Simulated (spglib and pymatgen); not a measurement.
# CuPtO₂: a form to analyse

Space group Pmmm (No. 47); a = 2.9842 Å, b = 3.1418 Å, c = 5.3049 Å, α = β = γ = 90.00°

```csv
atom,site,symmetry,x,y,z
Cu,1h,mmm,0.5000,0.5000,0.5000
Pt,1a,mmm,0.0000,0.0000,0.0000
O,2r,mm2,0.0000,0.5000,0.2520
```

Q: Which reflections appear in the electron diffraction pattern down [210]?

A: one of each Friedel pair, out to 0.94 1/Å (kinematic intensities, thin crystal, no double diffraction; above 0.5 % of the strongest):

```json
[
 {"hkl": "001", "g (1/Å)": "0.189", "d (Å)": "5.305", "I (%)": "38"},
 {"hkl": "002", "g (1/Å)": "0.377", "d (Å)": "2.652", "I (%)": "99"},
 {"hkl": "003", "g (1/Å)": "0.566", "d (Å)": "1.768", "I (%)": "15"},
 {"hkl": "1 -2 0", "g (1/Å)": "0.719", "d (Å)": "1.390", "I (%)": "27"},
 {"hkl": "1 -2 1", "g (1/Å)": "0.744", "d (Å)": "1.345", "I (%)": "64"},
 {"hkl": "1 -2 -1", "g (1/Å)": "0.744", "d (Å)": "1.345", "I (%)": "64"},
 {"hkl": "004", "g (1/Å)": "0.754", "d (Å)": "1.326", "I (%)": "100"},
 {"hkl": "1 -2 3", "g (1/Å)": "0.915", "d (Å)": "1.093", "I (%)": "42"},
 {"hkl": "1 -2 -3", "g (1/Å)": "0.915", "d (Å)": "1.093", "I (%)": "42"},
 {"hkl": "005", "g (1/Å)": "0.943", "d (Å)": "1.061", "I (%)": "4.3"}
]
```

Coordinates from mp-996954 of the Materials Project (computed, not measured). (spglib and pymatgen; tolerance 0.01 Å.)
